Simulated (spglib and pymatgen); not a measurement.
# PrAs2: one structure

Here is the system:

```cif
data_As8Pr4
_chemical_formula_sum 'Pr4 As8'
_space_group_name_H-M_alt 'P 1'
_space_group_IT_number 1
_cell_length_a 4.18203
_cell_length_b 6.93681
_cell_length_c 10.62857
_cell_angle_alpha 90.000
_cell_angle_beta 106.443
_cell_angle_gamma 90.000
loop_
_space_group_symop_operation_xyz
  'x, y, z'
loop_
_atom_site_label
_atom_site_type_symbol
_atom_site_fract_x
_atom_site_fract_y
_atom_site_fract_z
_atom_site_occupancy
Pr1 Pr 0.91239 0.81151 0.64137 1
Pr2 Pr 0.08761 0.18849 0.35863 1
Pr3 Pr 0.08761 0.31151 0.85863 1
Pr4 Pr 0.91239 0.68849 0.14137 1
As1 As 0.28009 0.87730 0.95156 1
As2 As 0.71991 0.12270 0.04844 1
As3 As 0.71991 0.37730 0.54844 1
As4 As 0.28009 0.62270 0.45156 1
As5 As 0.46439 0.14640 0.66883 1
As6 As 0.53561 0.85360 0.33117 1
As7 As 0.53561 0.64640 0.83117 1
As8 As 0.46439 0.35360 0.16883 1
```

What is the symmetry of this crystal? Give space group, standard cell and sites.

Monoclinic, point group 2/m, Pearson symbol mP12; the primitive cell holds 12 atoms. Sites, in one of the equivalent choices of origin:

Space group P2₁/c (No. 14); a = 4.182 Å, b = 6.937 Å, c = 10.629 Å, α = 90.00°, β = 106.44°, γ = 90.00°

```
atom  site  symmetry       x       y       z
----  ----  --------  ------  ------  ------
Pr      4e         1  0.0876  0.1885  0.3586
As      4e         1  0.7199  0.1227  0.0484
As      4e         1  0.4644  0.3536  0.1688
```

Coordinates from mp-1102408 of the Materials Project (computed, not measured). (spglib and pymatgen; tolerance 0.01 Å.)
